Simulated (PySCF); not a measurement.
Gas-phase reaction: 2 MoO2Cl2 + 2 O ⇌ Mo2O6 + 2 Cl2

Method: PySCF energies (xtb for GFN2) plus ideal-gas RRHO corrections (1 bar). † marks an energy on the PBE0/def2-TZVP geometry and frequencies; other levels use their own. CCSD(T) freezes the core. Open shells (unrestricted): O (multiplicity 3, electronic degeneracy 9); the rest are closed-shell singlets. GFN2 has no spin-polarisation term. Spin-orbit splitting is ignored; it lowers the true energy and changes the entropy of O. B3LYP is the form with VWN-RPA correlation. Mo: scalar-relativistic def2 core potential, no spin-orbit coupling. CCSD(T) isn't extrapolated to the basis-set limit. The harmonic model lacks anharmonicity and excited electronic states, which grow with temperature; levels with a mode under 35 cm⁻¹ are left out. Soft modes under 120 cm⁻¹ make the harmonic entropy rough for MoO2Cl2, Mo2O6. Warning, large T1 diagnostic: Mo2O6, MoO2Cl2 (CCSD(T)/def2-SVP†).

ΔH° and ΔS° at 298 K: B3LYP/def2-TZVP† -380 kJ, -172 J/K; CCSD(T)/def2-SVP† -270 kJ, -172 J/K; GFN2-xTB -1020 kJ, -157 J/K; PBE/def2-TZVP† -467 kJ, -172 J/K; LDA/def2-TZVP† -642 kJ, -172 J/K.

Problem. With the heat capacities included, give log10 K (1 bar) at 800, 1000, 1400, 1600, 1800 K from B3LYP/def2-TZVP†, CCSD(T)/def2-SVP†, GFN2-xTB, PBE/def2-TZVP†, LDA/def2-TZVP†.

Solution. 
```json
[
 {"T (K)": "800", "B3LYP/def2-TZVP†": "15.6", "CCSD(T)/def2-SVP†": "8.5", "GFN2-xTB": "58.3", "PBE/def2-TZVP†": "21.3", "LDA/def2-TZVP†": "32.7"},
 {"T (K)": "1000", "B3LYP/def2-TZVP†": "10.6", "CCSD(T)/def2-SVP†": "4.9", "GFN2-xTB": "45.0", "PBE/def2-TZVP†": "15.2", "LDA/def2-TZVP†": "24.3"},
 {"T (K)": "1400", "B3LYP/def2-TZVP†": "4.9", "CCSD(T)/def2-SVP†": "0.8", "GFN2-xTB": "29.7", "PBE/def2-TZVP†": "8.1", "LDA/def2-TZVP†": "14.7"},
 {"T (K)": "1600", "B3LYP/def2-TZVP†": "3.1", "CCSD(T)/def2-SVP†": "-0.5", "GFN2-xTB": "24.9", "PBE/def2-TZVP†": "5.9", "LDA/def2-TZVP†": "11.6"},
 {"T (K)": "1800", "B3LYP/def2-TZVP†": "1.7", "CCSD(T)/def2-SVP†": "-1.5", "GFN2-xTB": "21.2", "PBE/def2-TZVP†": "4.2", "LDA/def2-TZVP†": "9.3"}
]
```
